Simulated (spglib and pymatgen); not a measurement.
Simulated powder pattern, Fe Kα, λ = 1.93735 Å (kinematic, ideal powder, no thermal factors, no anomalous dispersion; the 14 strongest lines at most, above 1 %, up to 2θ = 90°):

| 2θ (°) | I/Imax (%) |
|---|---|
| 24.33 | 22 |
| 24.66 | 67 |
| 28.26 | 7.2 |
| 40.18 | 28 |
| 40.60 | 21 |
| 47.53 | 52 |
| 47.71 | 20 |
| 49.84 | 100 |
| 50.56 | 38 |
| 58.45 | 90 |
| 64.40 | 27 |
| 73.30 | 7.6 |
| 86.78 | 34 |
| 87.88 | 25 |

Task: Pick the candidate that matches the pattern.
A. Ni(RhS2)2, Fd-3m, origin choice 1 (No. 227), a = b = c = 9.7356 Å, α = β = γ = 90.00°
B. BiRhS, P2₁3 (No. 198), a = b = c = 6.2221 Å, α = β = γ = 90.00°
C. Cr5InS8, Cm (No. 8), a = 18.0390 Å, b = 3.4745 Å, c = 8.6860 Å, α = γ = 90.00°, β = 105.35°
D. In2Rh3S2, R-3m, hexagonal axes (No. 166), a = b = 5.6404 Å, c = 13.6099 Å, α = β = 90.00°, γ = 120.00°

Result: D, In2Rh3S2, R-3m, hexagonal axes (No. 166), a = b = 5.6404 Å, c = 13.6099 Å, α = β = 90.00°, γ = 120.00°

Other candidates: Cr5InS8, DFT-relaxed, Materials Project mp-1226160; Ni(RhS2)2, DFT-relaxed, Materials Project mp-1104381; BiRhS, DFT-relaxed, Materials Project mp-1103098.

Structure: Materials Project mp-1077883, relaxed with DFT. By spglib and pymatgen, symprec 0.01 Å.
